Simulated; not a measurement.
# MgAl15 (Mg on 6 % of the Al sites, one arrangement): core-level shifts

What do XPS lines of MgAl15 (Mg on 6 % of the Al sites, one arrangement) look like, site by site?

Calculated with an electronic-structure code; DFT, PBEsol, plane-wave PAW, default files, scalar-relativistic.

### Step 1. The structure

The structure is cubic, space group Im-3m (No. 229). The conventional cell has a = 8.142 Å, b = 8.142 Å, c = 8.142 Å, α = 90.00°, β = 90.00°, γ = 90.00°. Al has 12 Al at 2.88 Å nearest. Al has 11 Al at 2.88 Å and 1 Mg at 2.88 Å nearest. Nearest to Mg lie 12 Al at 2.88 Å. It derives from Al. How the cell was made: random alloy; site: Al; solute: Mg; fraction 0.0625; sites picked by the rule 'random', which a small cell need not show; lattice typed at the start. Farther neighbours are not listed.

### Step 2. Relaxing the atoms

Atoms near a foreign or missing neighbour move off the ideal sites, so they are relaxed first.

Contents of input.yaml:

```yaml
crystal:
  lattice:
    - [-4.0710532156, 4.0710532156, 4.0710532156]
    - [4.0710532156, -4.0710532156, 4.0710532156]
    - [4.0710532156, 4.0710532156, -4.0710532156]
  atoms:
    - { symbol: Al, position: [0.0, 0.25, 0.75] }
    - { symbol: Al, position: [0.0, 0.5, 0.5] }
    - { symbol: Al, position: [0.0, 0.75, 0.25] }
    - { symbol: Al, position: [0.25, 0.0, 0.75] }
    - { symbol: Al, position: [0.0, 0.0, 0.0] }
    - { symbol: Al, position: [0.25, 0.25, 0.5] }
    - { symbol: Al, position: [0.25, 0.5, 0.25] }
    - { symbol: Mg, position: [0.5, 0.75, 0.75] }
    - { symbol: Al, position: [0.25, 0.75, 0.0] }
    - { symbol: Al, position: [0.5, 0.0, 0.5] }
    - { symbol: Al, position: [0.5, 0.25, 0.25] }
    - { symbol: Al, position: [0.75, 0.5, 0.75] }
    - { symbol: Al, position: [0.5, 0.5, 0.0] }
    - { symbol: Al, position: [0.75, 0.75, 0.5] }
    - { symbol: Al, position: [0.75, 0.0, 0.25] }
    - { symbol: Al, position: [0.75, 0.25, 0.0] }
kpoints:
  mp_grid: { grid: [4, 4, 4] }
scf:
  occupations: { method: fermi_dirac, width: 0.08 }
  n_extra_bands: 16
hamiltonian:
  xc: pbesol
  pseudopotentials: { kind: paw }
output:
  forces: true
relax:
  f_tol: 0.04
  max_steps: 35
```

Run with:

```console
> dft run input.yaml --threads 4 --pin off --max-ram 14336MiB --backend cpu --events-out ev --progress --plain --runs-dir out
```

Numbers of over 12 decimals in the logs are rounded to 6 here.

The program printed:

```text
scf.n_extra_bands = 16 over 28 filled bands (N_el = 55.0): the run solves 44 bands
Engine: dft, aarch64-unknown-linux-gnu
Pseudopotentials: kind: paw
Pseudopotential: Al, paw, valence charge 3, recommended cutoff 420 eV (normal), Al.paw
Pseudopotential: Mg, paw, valence charge 10, recommended cutoff 420 eV (normal), Mg.paw
Functional definition: PBEsol
  exchange = pbesol_x
  correlation = pbesol_c
Crystal: 16 atoms, lattice volume = 269.886 Å³
Basis set: ecut = 420 eV, 5281 PW (Γ), exchange–correlation on 96×96×96 points (8 copies of the dense FFT grid, shifted against one another)
Bands: 44, of which v1, the nominal top of the filled ones, is band 28 counted from 1 (27 counted from 0)
Symmetry: 48 space group operations
Space group: Im-3m (ITA 229), of the structure as read, at distance tolerance 6.5e-5 Å
k-points: 8 of 64
Non-local potential: Al, projectors of the file, l = 0: 2, l = 1: 2, l = 2: 1
Non-local potential: Mg, projectors of the file, l = 0: 3, l = 1: 2, l = 2: 1
PAW form: soft (Blöchl's): semilocal exchange-correlation on the pseudo side does not see the compensation charge
PAW frozen core: Al, regenerated for the run's functional, and the local potential with it (the file was generated under x = pbe(κ = 0.804, μ = 0.219515), c = pbe(β = 0.066725))
PAW frozen core: Mg, regenerated for the run's functional, and the local potential with it (the file was generated under x = pbe(κ = 0.804, μ = 0.219515), c = pbe(β = 0.066725))
PAW one-centre angular grid: Al, 110 points (default); XC on 64 Gauss nodes
PAW one-centre angular grid: Mg, 110 points (default); XC on 64 Gauss nodes
Initial density: superposition of atomic densities (neutral atoms: chi_scale 0, normalization atom), corrected by the library's trained network
Initial wavefunctions: pseudopotential atomic-orbital guess
Functional: x = pbesol(κ = 0.804, μ = 0.123457), c = pbesol(β = 0.046)
SCF iter   1: F=—  HF=-9780.485602 eV  |F-HF|=—  |Δ(HF+E_count)|=         —  Δρ=9.61e-4  dr2=2.43e-3  ethr=1.77e-3  ⟨swp⟩=6.4  Hψ=1596  notcnv=0
preconditioner: auto → Kerker (q_TF=auto, 2.093 Å⁻¹)  [metal: Δε(μ)=0.016 eV  Ē_g=6.674 eV  σ=0.080 eV  W_gap=0.05  n_scr=42 (ndim 8)  ℏωp=15.5 eV  f_vac=0.000  D(μ)=3.69/eV (n_scr^D=18)]
SCF iter   2: F=—  HF=-9780.486534 eV  |F-HF|=—  |Δ(HF+E_count)|=   9.33e-4  Δρ=5.27e-4  dr2=8.69e-4  ethr=4.42e-6  ⟨swp⟩=2.1  Hψ=597  notcnv=0  defer=1
SCF iter   3: F=—  HF=-9780.486367 eV  |F-HF|=—  |Δ(HF+E_count)|=   1.67e-4  Δρ=1.21e-4  dr2=5.21e-5  ethr=1.58e-6  ⟨swp⟩=2.5  Hψ=560  notcnv=0  defer=1
iter 4 did not close the SCF: its close was put off for the readings that it lacked (scf_convergence_deferred on its scf_iter line)
SCF iter   4: F=-9780.486348 eV  HF=-9780.486349 eV  |F-HF|=1.20e-6  |Δ(HF+E_count)|=   1.76e-5  Δρ=2.78e-5  dr2=2.45e-6  ethr=9.47e-8  ⟨swp⟩=2.5  Hψ=520  notcnv=0  defer=1
iter 5 did not close the SCF: its close was put off for the readings that it lacked (scf_convergence_deferred on its scf_iter line)
SCF iter   5: F=-9780.486349 eV  HF=-9780.486349 eV  |F-HF|=1.54e-8  |Δ(HF+E_count)|=   8.92e-7  Δρ=4.26e-6  dr2=4.95e-8  ethr=4.45e-9  ⟨swp⟩=2.1  Hψ=534  notcnv=0  defer=1
SCF iter   6: F=-9780.486349 eV  HF=-9780.486349 eV  |F-HF|=5.93e-10  |Δ(HF+E_count)|=   8.24e-9  Δρ=5.02e-7  dr2=9.57e-10  ethr=8.99e-11  ⟨swp⟩=1.0  Hψ=920  notcnv=0
SCF 1 converged in 6 iterations: F = -9780.486349 eV  dr2 = 9.57e-10
  greatest PAW one-centre occupation: 1.000 electrons in one spin orbital (limit 2), on the Mg atom at site 7 (counted from 0), in its partial waves of l = 0
relax step   1: F+E_penalty+E_count = -9780.48634856 eV  Δ(F+E_penalty+E_count) = +0.000e0 eV  max|allowed force component| = 1.306e-1 eV/Å  Δτ_max = 0.0000 Å  (6 SCF iters, dr2 threshold 4.00e-5 eV, accepted)
Initial density: handed on by an earlier stage of this run
Initial wavefunctions: those handed on with the density
iter 1 solved again at ethr=1.30e-4 eV; its pass at ethr=3.10e-3 eV (dr2=7.14e-2 eV) is discarded
SCF iter   1: F=—  HF=-9780.528790 eV  |F-HF|=—  |Δ(HF+E_count)|=         —  Δρ=2.11e-3  dr2=7.09e-2  ethr=1.30e-4  ⟨swp⟩=1.0  Hψ=1172  notcnv=0  defer=14
preconditioner: auto → Kerker (q_TF=auto, 2.093 Å⁻¹)  [metal: Δε(μ)=0.099 eV  Ē_g=6.683 eV  σ=0.080 eV  W_gap=0.30  n_scr=42 (ndim 8)  ℏωp=15.5 eV  f_vac=0.000  D(μ)=3.40/eV (n_scr^D=12)]
SCF iter   2: F=—  HF=-9780.517917 eV  |F-HF|=—  |Δ(HF+E_count)|=   1.09e-2  Δρ=1.24e-3  dr2=2.48e-2  ethr=1.29e-4  ⟨swp⟩=1.0  Hψ=338  notcnv=0  defer=14
SCF iter   3: F=—  HF=-9780.512478 eV  |F-HF|=—  |Δ(HF+E_count)|=   5.44e-3  Δρ=1.33e-4  dr2=6.41e-5  ethr=4.52e-5  ⟨swp⟩=2.1  Hψ=445  notcnv=0  defer=14
SCF iter   4: F=—  HF=-9780.512579 eV  |F-HF|=—  |Δ(HF+E_count)|=   1.02e-4  Δρ=3.85e-5  dr2=4.27e-6  ethr=1.17e-7  ⟨swp⟩=2.0  Hψ=567  notcnv=0  defer=14
SCF iter   5: F=—  HF=-9780.512578 eV  |F-HF|=—  |Δ(HF+E_count)|=   1.51e-6  Δρ=8.43e-6  dr2=3.70e-7  ethr=7.76e-9  ⟨swp⟩=2.0  Hψ=403  notcnv=0  defer=14
SCF iter   6: F=-9780.512578 eV  HF=-9780.512578 eV  |F-HF|=2.46e-9  |Δ(HF+E_count)|=   1.59e-7  Δρ=1.62e-6  dr2=6.66e-9  ethr=1.82e-10  ⟨swp⟩=4.2  Hψ=1003  notcnv=0
SCF 2 converged in 6 iterations: F = -9780.512578 eV  dr2 = 6.66e-9
relax step   2: F+E_penalty+E_count = -9780.51257781 eV  Δ(F+E_penalty+E_count) = -2.623e-2 eV  max|allowed force component| = 3.792e-2 eV/Å  Δτ_max = 0.0341 Å  (6 SCF iters, accepted)
SCF converged after 6 iterations
Free energy (F): -9780.512578 eV
Harris-Foulkes:  -9780.512578 eV  (|F-HF|=2.46e-9)
Internal energy: -9780.434860 eV  (E = F + TS)
E sigma→0 (E₀):  -9780.473719 eV
Entropy (-TS):   -0.077718 eV (-4.857 meV/atom)
Fermi energy:    7.657193 eV
--- Per-component energies (eV) ---
  E_band       = -184.125732
  E_kinetic    = 414.796506
  E_local      = -1808.114781  (includes V_loc(G=0)·N_el)
  E_nonlocal   = 251.905880
  E_hartree    = 754.939165
  E_xc         = -618.341897
  E_vxc        = -472.799333  (∫ρ·V_xc dr)
  E_paw        = -7101.136000  (= ΣΔE_a)
  E_vpaw       = -79.792605  (= ΣTr[D̂ρ^β])
  E_aug_tail   = -0.000040  (compensation charges beyond the density's cutoff)
  E_ewald      = -1674.829642
  E_core_change = 0.345948  (= ΣΔE_core)
  E_smearing   = -0.077718  (= −TS)
  E_closure    = -0.000000  (closes the sum)
  Σ components = -9780.512578   (vs F -9780.512578, Δ=0.00e0)
--- Forces (eV/Å), atoms counted from 1 ---
  atom   1  Al     0.00000000     0.00000000    -0.00000000
  atom   2  Al     0.00000000     0.03792004     0.03792004
  atom   3  Al     0.00000000     0.00000000    -0.00000000
  atom   4  Al    -0.03792004     0.03792004    -0.00000000
  atom   5  Al    -0.00000000    -0.03792004    -0.03792004
  atom   6  Al     0.03792004     0.00000000     0.03792004
  atom   7  Al     0.03792004     0.03792004     0.00000000
  atom   8  Mg    -0.00000000    -0.00000000     0.00000000
  atom   9  Al    -0.03792004     0.00000000     0.03792004
  atom  10  Al     0.00000000     0.03792004    -0.03792004
  atom  11  Al     0.00000000     0.00000000     0.00000000
  atom  12  Al     0.03792004    -0.03792004     0.00000000
  atom  13  Al    -0.00000000    -0.03792004     0.03792004
  atom  14  Al     0.03792004    -0.00000000    -0.03792004
  atom  15  Al    -0.03792004    -0.03792004     0.00000000
  atom  16  Al    -0.03792004     0.00000000    -0.03792004
  max |Σ_I F_I| component: 2.08e-17 eV/Å
--- Relaxed structure (2 steps of the walk, 2 accepted, 0 SCFs on fresh bases) ---
  F+E_penalty+E_count = -9780.51257781 eV   max|allowed force component| = 3.792e-2 eV/Å
  atoms:
    - { symbol: Al, position: [0.0, 0.250000, 0.75] }
    - { symbol: Al, position: [-0.00591796, 0.497041, 0.497041] }
    - { symbol: Al, position: [0.0, 0.75, 0.250000] }
    - { symbol: Al, position: [0.247041, 0.00295898, 0.75] }
    - { symbol: Al, position: [0.00591796, 0.00295898, 0.00295898] }
    - { symbol: Al, position: [0.247041, 0.244082, 0.497041] }
    - { symbol: Al, position: [0.247041, 0.497041, 0.244082] }
    - { symbol: Mg, position: [0.500000, 0.75, 0.750000] }
    - { symbol: Al, position: [0.247041, 0.75, 0.00295898] }
    - { symbol: Al, position: [0.5, 0.00295898, 0.497041] }
    - { symbol: Al, position: [0.5, 0.250000, 0.250000] }
    - { symbol: Al, position: [0.752959, 0.497041, 0.75] }
    - { symbol: Al, position: [0.5, 0.497041, 0.00295898] }
    - { symbol: Al, position: [0.752959, 0.75, 0.497041] }
    - { symbol: Al, position: [0.752959, 0.00295898, 0.255918] }
    - { symbol: Al, position: [0.752959, 0.255918, 0.00295898] }
```

The job ended after 2.9 s (4 threads of Arm Neoverse V2, shared host; peak memory 0.65 GiB).

Relaxation path:

```csv
step,energy less that of the first step (eV),largest force component (eV/Å)
1,0.0000,0.1306
2,-0.0262,0.0379
```

Forces are held to the 48 operations that the run works with; a distortion that breaks them can't arise in this run.

The atoms that moved most (Å):

```csv
atom,dx,dy,dz,length
Al4,0.024,-0.024,0.000,0.034
Al9,0.024,0.000,-0.024,0.034
Al12,-0.024,0.024,0.000,0.034
Al14,-0.024,0.000,0.024,0.034
Al10,0.000,-0.024,0.024,0.034
Al13,0.000,0.024,-0.024,0.034
Al7,-0.024,-0.024,0.000,0.034
Al6,-0.024,0.000,-0.024,0.034
```

The relaxed structure:

```cif
data_structure
_symmetry_space_group_name_H-M 'P 1'
_symmetry_Int_Tables_number 1
_cell_length_a 7.0513
_cell_length_b 7.0513
_cell_length_c 7.0513
_cell_angle_alpha 109.471
_cell_angle_beta 109.471
_cell_angle_gamma 109.471
_cell_volume 269.89
loop_
_atom_site_label
_atom_site_type_symbol
_atom_site_fract_x
_atom_site_fract_y
_atom_site_fract_z
_atom_site_occupancy
Al1 Al 0.00000 0.25000 0.75000 1
Al2 Al 0.99408 0.49704 0.49704 1
Al3 Al 0.00000 0.75000 0.25000 1
Al4 Al 0.24704 0.00296 0.75000 1
Al5 Al 0.00592 0.00296 0.00296 1
Al6 Al 0.24704 0.24408 0.49704 1
Al7 Al 0.24704 0.49704 0.24408 1
Mg8 Mg 0.50000 0.75000 0.75000 1
Al9 Al 0.24704 0.75000 0.00296 1
Al10 Al 0.50000 0.00296 0.49704 1
Al11 Al 0.50000 0.25000 0.25000 1
Al12 Al 0.75296 0.49704 0.75000 1
Al13 Al 0.50000 0.49704 0.00296 1
Al14 Al 0.75296 0.75000 0.49704 1
Al15 Al 0.75296 0.00296 0.25592 1
Al16 Al 0.75296 0.25592 0.00296 1
```

Numbers from this step:

* free energy: -9780.5126 eV
* energy at zero smearing: -9780.4737 eV
* smearing term TS: 0.07772 eV
* Fermi energy: 7.657 eV
* symmetry operations: 48

The relaxation ends 1.6 meV an atom lower, with a largest force component of 0.038 eV/Å.

(Continued in part 2 of 3.)

[Logs are printed without paths, hosts, clocks, repeated set-up lines and the standing remarks that a program may print on its own settings, such as how far it seeks lower states.]

[Hosts, paths, dates, database ids (printed as entryN), source tags and the programs' standing remarks are cut or masked in the printed files.]

[Maps of the electrostatic potential energy from the program leave out the sawtooth potential of an applied field or a dipole correction, so their vacuum need not be flat; work functions include it.]
